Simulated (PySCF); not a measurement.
Gas-phase reaction: CF3 + 3 Cl = CCl3F + F2

Method: PySCF energies plus ideal-gas RRHO corrections (1 bar). 'Table' is the NASA 1993 thermochemical table (part measured, part estimated). † marks an energy on the PBE0/def2-TZVP geometry and frequencies; other levels use their own. MP2 and CCSD(T) freeze the core. 6-31G* has spherical d functions here. Open shells (unrestricted): CF3 (multiplicity 2), Cl (multiplicity 2); the rest are closed-shell singlets. Spin-orbit splitting is ignored; it lowers the true energy and changes the entropy of Cl. B3LYP is the form with VWN-RPA correlation. MP2 isn't extrapolated to the basis-set limit. CCSD(T) isn't extrapolated to the basis-set limit. The table's entry may be an old estimate for CF3, CCl3F (not checked at source).

| level | ΔH°(298 K), kJ |
|---|---|
| table | -178.5 |
| B3LYP/6-31G* | -114.1 |
| B3LYP/def2-TZVP† | [?] |
| CCSD(T)/def2-SVP† | -86.8 |
| HF/6-31G* | 232.1 |
| MP2/def2-SVP† | [?] |
| PBE/def2-SVP | [?] |
| PBE/def2-TZVP† | [?] |
| r2SCAN/def2-TZVP† | -177.8 |
| ωB97X-V/def2-TZVP† | -183.9 |

Question: Complete the blanks.

Answer: 
- B3LYP/def2-TZVP†, ΔH°(298 K), kJ: -132.8
- MP2/def2-SVP†, ΔH°(298 K), kJ: -101.6
- PBE/def2-SVP, ΔH°(298 K), kJ: -213.9
- PBE/def2-TZVP†, ΔH°(298 K), kJ: -232.4
